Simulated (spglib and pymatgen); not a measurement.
Space group P2₁/c (No. 14); a = 5.9269 Å, b = 6.2392 Å, c = 5.8952 Å, α = 90.00°, β = 102.90°, γ = 90.00°

```json
[
 {"atom": "Li", "site": "4e", "symmetry": "1", "x": "0.3451", "y": "0.3611", "z": "0.3270"},
 {"atom": "La", "site": "4e", "symmetry": "1", "x": "0.8000", "y": "0.4316", "z": "0.1942"},
 {"atom": "O", "site": "4e", "symmetry": "1", "x": "0.0871", "y": "0.2394", "z": "0.0134"},
 {"atom": "O", "site": "4e", "symmetry": "1", "x": "0.5718", "y": "0.1322", "z": "0.2917"}
]
```

### Question
Do the factor-group analysis of the Γ-point phonons.

### Answer
Point group 2/m, 16 atoms in the primitive cell, 48 modes. Γ = 12Ag + 12Bg + 12Au + 12Bu. Acoustic: Au + 2Bu. IR active: 11Au + 10Bu. Raman active: 12Ag + 12Bg. Silent: none. (Labels as in phonopy's character tables, standard setting.)

Structure: Materials Project mp-1020057, relaxed with DFT. (spglib and pymatgen; tolerance 0.01 Å.)
